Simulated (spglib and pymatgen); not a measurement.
Li3Ag2 in P4/mmm

Space group P4/mmm (No. 123); a = b = 3.2473 Å, c = 15.2839 Å, α = β = γ = 90.00°

```json
[
 {"atom": "Li", "site": "2h", "symmetry": "4mm", "x": "0.5000", "y": "0.5000", "z": "0.1147"},
 {"atom": "Li", "site": "2h", "symmetry": "4mm", "x": "0.5000", "y": "0.5000", "z": "0.3038"},
 {"atom": "Li", "site": "1d", "symmetry": "4/mmm", "x": "0.5000", "y": "0.5000", "z": "0.5000"},
 {"atom": "Li", "site": "1a", "symmetry": "4/mmm", "x": "0.0000", "y": "0.0000", "z": "0.0000"},
 {"atom": "Ag", "site": "2g", "symmetry": "4mm", "x": "0.0000", "y": "0.0000", "z": "0.2072"},
 {"atom": "Ag", "site": "2g", "symmetry": "4mm", "x": "0.0000", "y": "0.0000", "z": "0.4021"}
]
```

Decompose the zone-centre vibrations into irreducible representations and say which are IR or Raman active.

Point group 4/mmm, 10 atoms in the primitive cell, 30 modes. Γ = 4A1g + 4Eg + 6A2u + 6Eu. Acoustic: A2u + Eu. IR active: 5A2u + 5Eu. Raman active: 4A1g + 4Eg. Silent: none. (Labels as in phonopy's character tables, standard setting.)

Structure: Materials Project mp-1222584, relaxed with DFT. Worked out with spglib and pymatgen to 0.01 Å.
